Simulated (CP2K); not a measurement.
Functionals side by side, with their cost (level): CaC2 (P1, 3 atoms in the cell)

```
CELL_PARAMETERS angstrom
      3.53790     0.00000     0.00000
      0.19127     3.53272     0.00000
      0.19127     0.18120     3.52807
ATOMIC_POSITIONS crystal
  Ca 0.00686 0.99702 0.01078
  C  0.59043 0.58310 0.60568
  C  0.40271 0.41987 0.38354
```

Program: CP2K, GTH-PBE potentials (GTH_POTENTIALS); each row names its functional.

Base settings: CUTOFF = 500 Ry; REL_CUTOFF = 50 Ry; KPOINTS/SCHEME = MONKHORST-PACK 8 8 8; XC_FUNCTIONAL = PBE:PBESOL; Ca/BASIS_SET = DZVP-MOLOPT-SR-GTH-q10; Ca/POTENTIAL = GTH-PBE-q10; C/BASIS_SET = DZVP-MOLOPT-SR-GTH-q4; C/POTENTIAL = GTH-PBE-q4; METHOD = GPW; EPS_DEFAULT = 1e-10.

Differences are taken from r2SCAN, a reference of convenience: it is no measurement, and no ranking of the functionals follows.

Core times come from one kind of shared machine and are given to one figure; runs under 30 s give none.

The starting cell comes from a database of computed structures (which also holds hypothetical and non-ambient phases and stackings), without a prior relaxation at this level. Its atoms were displaced at random from the sites of space group no. 166. Values carry the incompleteness of an atom-centred basis. The potentials were made for another functional than the one used. In the base run, forces exceed 1 eV/Å.

| level | gap on the mesh less reference (eV) | pressure less reference (GPa) | largest difference in the force on any atom (eV/Å) | core time / reference (rough) |
|---|---|---|---|---|
| LDA (Pade form) | -0.492 | -4.55 | 0.150 | 0.8 |
| BLYP | -0.222 | 2.82 | 0.221 | 0.5 |
| Wu-Cohen GGA | -0.417 | -0.70 | 0.630 | 0.3 |
| vdW-DF2 | -0.189 | 2.66 | 0.218 | 0.7 |
| vdW-DF-cx | -0.346 | -0.60 | 0.588 | 0.5 |
| PBEsol | -0.445 | -0.47 | 0.773 | 0.6 |
| r2SCAN | 0.000 | 0.00 | 0.000 | 1 |

Left out of this page: 3 runs of the series held back from this collection.
